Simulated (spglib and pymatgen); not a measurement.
An unreduced description of a crystal follows.

```xyz
36
Lattice="10.8181 0.0000 12.4345 10.8181 3.4589 -12.4345 10.8181 3.4589 0.0000" Properties=species:S:1:pos:R:3 pbc="T T T"
Cu     7.9335     1.2810     1.0503
Cu     4.9801     1.2658    -0.2789
Cu    21.4583     3.6510     5.9383
Cu    10.3892     1.9216    -0.2789
Cu    16.0492     2.9952     5.9383
Cu    18.5050     3.6358     7.2676
Cu    13.0959     3.0105    -5.1669
Cu    24.1607     5.3653     1.0503
O     11.8713     3.0322     0.3851
O      8.5750     1.5051    -0.8422
O     22.1712     5.1412    -2.0197
O     27.5110     6.6752    -4.5986
O     14.0587     3.2470    -3.4248
O     15.0853     3.2346     4.1975
O     12.4544     3.2346    -7.0594
O     17.8634     3.4117     5.3750
O     14.5672     1.8846     6.6023
O     19.9762     4.7617    -5.8321
O     12.3797     1.6698     2.7924
O     17.7888     4.9765    -9.6421
O      5.9440     1.5051    -2.0197
O     19.4678     3.3992     9.0096
O     25.9727     4.9457     1.6186
O     11.2839     3.4300    -4.5986
O     17.2803     3.6140     0.3851
O      9.7455     1.7006     1.6186
O     24.8022     5.1412    -0.8422
O     20.4944     3.4117     4.1975
Tm    10.9734     3.4186   -10.0126
Tm    19.0870     5.1443    -7.8726
Tm    16.3824     3.2277     2.4219
Tm    18.1696     3.2315    -1.6554
Tm    24.4960     4.9610     4.5618
Tm    12.7605     3.4148    -1.6554
Tm    15.4651     1.4982     8.6391
Tm    20.8741     5.1481    -3.7954
```

### Question
Determine the space group and list the independent atoms.

### Answer
Orthorhombic, point group mm2, Pearson symbol oP36; the primitive cell holds 36 atoms. Sites, in one of the equivalent choices of origin:

Space group Pna2₁ (No. 33); a = 10.8181 Å, b = 3.4589 Å, c = 12.4345 Å, α = 90.00°, β = 90.00°, γ = 90.00°

```json
[
 {"atom": "Tm", "site": "4a", "symmetry": "1", "x": "0.0424", "y": "0.2235", "z": "0.1703"},
 {"atom": "Tm", "site": "4a", "symmetry": "1", "x": "0.2076", "y": "0.2224", "z": "0.4982"},
 {"atom": "Cu", "site": "4a", "symmetry": "1", "x": "0.2384", "y": "0.1552", "z": "0.7810"},
 {"atom": "Cu", "site": "4a", "symmetry": "1", "x": "0.0114", "y": "0.3404", "z": "0.8879"},
 {"atom": "O", "site": "4a", "symmetry": "1", "x": "0.4224", "y": "0.2280", "z": "0.0280"},
 {"atom": "O", "site": "4a", "symmetry": "1", "x": "0.0707", "y": "0.2756", "z": "0.7357"},
 {"atom": "O", "site": "4a", "symmetry": "1", "x": "0.1246", "y": "0.3341", "z": "0.3344"},
 {"atom": "O", "site": "4a", "symmetry": "1", "x": "0.1789", "y": "0.2191", "z": "0.9336"},
 {"atom": "O", "site": "4a", "symmetry": "1", "x": "0.1725", "y": "0.7244", "z": "0.1410"}
]
```

The structure is the DFT-relaxed one (GGA, GGA+U or r2SCAN) of Materials Project entry mp-3120. Worked out with spglib and pymatgen to 0.01 Å.
